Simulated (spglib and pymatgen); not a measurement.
```yaml
crystal:
  lattice:
    - [2.13176, -1.23704, 0.00000]
    - [2.13176, 1.23704, 0.00000]
    - [-0.26031, 0.00000, 3.72905]
  atoms:
    - { symbol: C, position: [0.83382, 0.83382, 0.00009] }
    - { symbol: C, position: [0.16618, 0.16618, 0.99991] }
```

Compute the reciprocal basis b1, b2, b3 (a_i·b_j = 2π δ_ij).

rows in 1/Å:
```
 1.4737  -2.5396   0.1029
 1.4737   2.5396   0.1029
 0.0000   0.0000   1.6849
```

Zone volume 12.61 Å⁻³.

How many irreducible k-points remain of a Γ-centred 20×20×12 mesh, with time reversal?

1272 of 4800.

The structure is the DFT-relaxed one (GGA, GGA+U or r2SCAN) of Materials Project entry mp-632329. Analysis: spglib and pymatgen, 0.01 Å.
